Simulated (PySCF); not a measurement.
Gas-phase reaction: B(OH)₃ + 4 BO → B₂O + (HBO₂)₃

Energies from PySCF, thermal terms from the rigid-rotor harmonic-oscillator model, ideal gas at 1 bar. † marks an energy on the PBE0/def2-TZVP geometry and frequencies. MP2 freezes the core. Open shells (unrestricted): BO (multiplicity 2); the rest are closed-shell singlets. B3LYP is the form with VWN-RPA correlation. MP2 isn't extrapolated to the basis-set limit. Strong static correlation: B₂O.

MP2/def2-TZVPP† gives ΔH°(298 K) = -1065 kJ.

Q: What do ωB97X-V/def2-TZVP†, B3LYP/def2-TZVP†, LDA/def2-TZVP† give?

A: ωB97X-V/def2-TZVP†: -1174 kJ; B3LYP/def2-TZVP†: -1070 kJ; LDA/def2-TZVP†: -1238 kJ. For scale, ΔH°(298 K) is -1065 kJ at this level, -1183 kJ at ωB97M-V/def2-TZVP†, and runs from -1238 to -899 kJ over the 18 levels computed.
